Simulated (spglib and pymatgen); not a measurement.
Simulated powder pattern, Fe Kα, λ = 1.93735 Å (kinematic, ideal powder, no thermal factors, no anomalous dispersion; the 14 strongest lines at most, above 1 %, up to 2θ = 90°):

```json
[
 {"2θ (°)": "26.58", "I/Imax (%)": "31"},
 {"2θ (°)": "26.62", "I/Imax (%)": "61"},
 {"2θ (°)": "37.97", "I/Imax (%)": "100"},
 {"2θ (°)": "38.00", "I/Imax (%)": "50"},
 {"2θ (°)": "46.97", "I/Imax (%)": "61"},
 {"2θ (°)": "54.73", "I/Imax (%)": "10"},
 {"2θ (°)": "54.83", "I/Imax (%)": "21"},
 {"2θ (°)": "61.88", "I/Imax (%)": "23"},
 {"2θ (°)": "61.94", "I/Imax (%)": "23"},
 {"2θ (°)": "61.96", "I/Imax (%)": "23"},
 {"2θ (°)": "68.57", "I/Imax (%)": "12"},
 {"2θ (°)": "68.63", "I/Imax (%)": "25"},
 {"2θ (°)": "87.28", "I/Imax (%)": "27"},
 {"2θ (°)": "87.34", "I/Imax (%)": "13"}
]
```

Question: To which candidate does the pattern belong?
(A) BaLaI4, C2/c (No. 15), a = 10.5034 Å, b = 15.2842 Å, c = 7.5317 Å, α = γ = 90.00°, β = 122.60°
(B) La(BOs)2, Fddd, origin choice 1 (No. 70), a = 6.5842 Å, b = 9.1871 Å, c = 10.1938 Å, α = β = γ = 90.00°
(C) BaLaB12, P4/mmm (No. 123), a = b = 4.2077 Å, c = 8.4289 Å, α = β = γ = 90.00°
(D) LaNi3B, Imma (No. 74), a = 4.9093 Å, b = 7.0829 Å, c = 8.2234 Å, α = β = γ = 90.00°

Answer: C, BaLaB12, P4/mmm (No. 123), a = b = 4.2077 Å, c = 8.4289 Å, α = β = γ = 90.00°

Other candidates: BaLaI4, DFT-relaxed, Materials Project mp-30111; LaNi3B, DFT-relaxed, Materials Project mp-1205795; La(BOs)2, DFT-relaxed, Materials Project mp-1095136.

The structure is the DFT-relaxed one (GGA, GGA+U or r2SCAN) of Materials Project entry mp-1227841. (spglib and pymatgen; tolerance 0.01 Å.)
